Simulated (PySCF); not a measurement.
CH7FN2Si2, SMILES [Si@@H]1(NC[Si@H]1F)N.

Coordinates come from a B3LYP-D3(BJ)/def2-SVP optimisation. The structure was generated by enumeration; whether it is a known compound was not checked. The values are those of a single conformer.

All values below come from TDDFT-PBE/def2-SVPD run with PySCF.

Vertical excitations. Isolated molecule, no solvent.

Computed UV-visible absorptions:
```tsv
state	energy (eV)	λ (nm)	f	main pairs
S1	4.59	270	0.007	HOMO→LUMO 98 %
S2	4.91	252	0.013	HOMO−1→LUMO 96 %
S3	5.32	233	0.012	HOMO→LUMO+1 96 %
S4	5.50	226	0.022	HOMO→LUMO+2 88 %
S5	5.69	218	0.030	HOMO−1→LUMO+1 90 %
S6	5.76	215	0.015	HOMO→LUMO+3 83 %, HOMO−2→LUMO 13 %
S7	5.88	211	0.015	HOMO−2→LUMO 80 %
S8	5.99	207	0.027	HOMO−1→LUMO+2 61 %, HOMO−1→LUMO+3 27 %
S9	6.19	200	0.014	HOMO→LUMO+4 95 %
S10	6.23	199	0.082	HOMO−1→LUMO+3 51 %, HOMO−3→LUMO 19 %, HOMO−1→LUMO+2 15 %
T1	4.12	301	0	HOMO→LUMO 96 %
T2	4.45	279	0	HOMO−1→LUMO 95 %
T3	5.04	246	0	HOMO→LUMO+1 98 %
T4	5.22	237	0	HOMO→LUMO+2 82 %
```
Triplets are in the Tamm–Dancoff approximation, which puts them higher than full response would, so one can lie above its singlet here.
